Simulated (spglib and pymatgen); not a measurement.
Simulated powder pattern, Cu Kα, λ = 1.54184 Å (kinematic, ideal powder, no thermal factors, no anomalous dispersion; the 14 strongest lines at most, above 1 %, up to 2θ = 90°):

```csv
2θ (°),I/Imax (%)
32.70,24
35.92,32
38.18,100
41.72,31
43.72,23
44.38,8.9
49.36,12
60.47,4.7
62.54,7.2
64.57,28
66.06,13
69.98,5.3
76.15,18
77.55,9.1
```

### Question
Pick the candidate that matches the pattern.
A) Sm2Mn12P7, P-6 (No. 174), a = b = 9.3243 Å, c = 3.6300 Å, α = β = 90.00°, γ = 120.00°
B) Sm4PdO7, P-1 (No. 2), a = 6.8677 Å, b = 7.2063 Å, c = 7.8565 Å, α = 69.08°, β = 71.72°, γ = 84.19°
C) Sm3(P3Pd10)2, Fm-3m (No. 225), a = b = c = 12.2478 Å, α = β = γ = 90.00°
D) Sm2Co12P7, P-6 (No. 174), a = b = 9.0744 Å, c = 3.6233 Å, α = β = 90.00°, γ = 120.00°

### Answer
C, Sm3(P3Pd10)2, Fm-3m (No. 225), a = b = c = 12.2478 Å, α = β = γ = 90.00°

Other candidates: Sm4PdO7, DFT-relaxed, Materials Project mp-1208908; Sm2Mn12P7, DFT-relaxed, Materials Project mp-1005829; Sm2Co12P7, DFT-relaxed, Materials Project mp-1005690.

Coordinates from mp-1208970 of the Materials Project (computed, not measured). Worked out with spglib and pymatgen to 0.01 Å.
